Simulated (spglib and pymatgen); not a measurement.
Space group P6₃/mmc (No. 194); a = b = 7.8988 Å, c = 7.8292 Å, α = β = 90.00°, γ = 120.00°

```json
[
 {"atom": "Al", "site": "2a", "symmetry": "-3m.", "x": "0.0000", "y": "0.0000", "z": "0.0000"},
 {"atom": "Al", "site": "6h", "symmetry": "mm2", "x": "0.0564", "y": "0.5282", "z": "0.2500"},
 {"atom": "Al", "site": "12k", "symmetry": ".m.", "x": "0.3838", "y": "0.1919", "z": "0.0598"},
 {"atom": "Rh", "site": "2d", "symmetry": "-6m2", "x": "0.6667", "y": "0.3333", "z": "0.2500"},
 {"atom": "Rh", "site": "6h", "symmetry": "mm2", "x": "0.1297", "y": "0.2595", "z": "0.2500"}
]
```

All Al atoms are moved by 0.15 Å along [010], the rest is kept.

### Question
Give the symmetry of the changed crystal and its independent sites.

### Answer
Orthorhombic, point group mm2 (order 4, from 24), Pearson symbol oS56. Sites in one of the equivalent settings:

Space group Ama2 (No. 40); a = 7.8292 Å, b = 13.6811 Å, c = 7.8988 Å, α = 90.00°, β = 90.00°, γ = 90.00°

```
atom  site  symmetry       x       y       z
----  ----  --------  ------  ------  ------
Al      4a       ..2  0.0000  0.0000  0.0190
Al      4b       m..  0.2500  0.2359  0.7267
Al      4b       m..  0.2500  0.2359  0.3113
Al      4b       m..  0.2500  0.0282  0.5190
Al      8c         1  0.5598  0.0959  0.3068
Al      8c         1  0.0598  0.4041  0.2311
Al      8c         1  0.0598  0.1919  0.0190
Rh      4b       m..  0.2500  0.3333  0.0000
Rh      4b       m..  0.2500  0.0649  0.1946
Rh      4b       m..  0.2500  0.0649  0.8054
Rh      4b       m..  0.7500  0.1297  0.0000
```

Coordinates from mp-1791 of the Materials Project (computed, not measured). Analysis: spglib and pymatgen, 0.01 Å.
